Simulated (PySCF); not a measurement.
Gas-phase reaction: BH2F + 2 F → BF + 2 HF

Method: PySCF energies plus ideal-gas RRHO corrections (1 bar). † marks an energy on the PBE0/def2-TZVP geometry and frequencies; other levels use their own. MP2 freezes the core. Open shells (unrestricted): F (multiplicity 2, electronic degeneracy 6); the rest are closed-shell singlets. Spin-orbit splitting is ignored; it lowers the true energy and changes the entropy of F. BH2F: computed as isolated molecules; such fragments, hydroxides, amides, oligomers or adducts are transient or little studied in the gas. MP2 isn't extrapolated to the basis-set limit; its ΔH°(298 K) is -448.6 kJ in def2-SVP and -521.6 kJ in def2-TZVPP. The harmonic model lacks anharmonicity and excited electronic states, which grow with temperature; levels with a mode under 35 cm⁻¹ are left out.

```
level              ΔE electronic, kJ  ΔH°(298 K), kJ  ΔS°(298 K), J/K  ΔG°(2500 K), kJ
-----------------  -----------------  --------------  ---------------  ---------------
M06-2X/def2-TZVP†               -470            -468                4             -464
MP2/def2-SVP†                   -451            -449                4             -445
MP2/def2-TZVPP†                 -524            -522                4             -518
PBE0/def2-QZVP†                 -465            -463                4             -460
PBE0/def2-SVP†                  -413            -410                4             -407
PBE0/def2-TZVP                  -449            -446                4             -443
LDA/def2-TZVP†                  -601            -599                4             -595
```
ΔH° is lowest at LDA/def2-TZVP† and highest at PBE0/def2-SVP†. No reference value is set beside these.
